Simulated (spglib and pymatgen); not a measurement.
# AgP15 in P-1

Space group P-1 (No. 2); a = 7.1413 Å, b = 9.0778 Å, c = 11.4721 Å, α = 100.33°, β = 97.66°, γ = 107.35°

| atom | site | symmetry | x | y | z |
|---|---|---|---|---|---|
| Ag | 2i | 1 | 0.6578 | 0.2755 | 0.4944 |
| P | 2i | 1 | 0.0486 | 0.4384 | 0.1905 |
| P | 2i | 1 | 0.0412 | 0.0034 | 0.3456 |
| P | 2i | 1 | 0.0985 | 0.2198 | 0.7904 |
| P | 2i | 1 | 0.1462 | 0.4515 | 0.3794 |
| P | 2i | 1 | 0.2107 | 0.1201 | 0.2239 |
| P | 2i | 1 | 0.2632 | 0.3142 | 0.6581 |
| P | 2i | 1 | 0.3153 | 0.5104 | 0.1075 |
| P | 2i | 1 | 0.3348 | 0.1675 | 0.9199 |
| P | 2i | 1 | 0.3787 | 0.3466 | 0.3538 |
| P | 2i | 1 | 0.3948 | 0.7677 | 0.1569 |
| P | 2i | 1 | 0.4582 | 0.1629 | 0.6490 |
| P | 2i | 1 | 0.5489 | 0.4556 | 0.2257 |
| P | 2i | 1 | 0.7002 | 0.0804 | 0.1569 |
| P | 2i | 1 | 0.7674 | 0.0801 | 0.3529 |
| P | 2i | 1 | 0.9853 | 0.1856 | 0.1057 |

**Question.** Do the factor-group analysis of the Γ-point phonons.

**Answer.** Point group -1, 32 atoms in the primitive cell, 96 modes. Γ = 48Ag + 48Au. Acoustic: 3Au. IR active: 45Au. Raman active: 48Ag. Silent: none. (Labels as in phonopy's character tables, standard setting.)

The structure is the DFT-relaxed one (GGA, GGA+U or r2SCAN) of Materials Project entry mp-1195243. Worked out with spglib and pymatgen to 0.01 Å.
